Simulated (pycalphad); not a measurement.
Computed with pycalphad from the COST 507 light-alloy database (1999), at 1 atm. No gas phase is included, though pure Al would boil below 2777 °C. The data set is of 1999 and partly superseded. Kinetics are ignored, which matters at the lower temperatures.

Ta-0.5284Al (wt.%): equilibrium cooling sequence

| T (°C) | phases above | phases below |
|---|---|---|
| 2527.6 | bcc + liquid | bcc |
| 1131.9 | bcc | bcc + SIGMA |

Changes were sought between steps of 75 K, so a narrower field can be missed. At the top of the range, 2777 °C, the alloy is not yet fully liquid: it holds bcc + liquid.

Database names, with the compositions (at.%) that they take in these runs: SIGMA: Ta 73 Al 27.
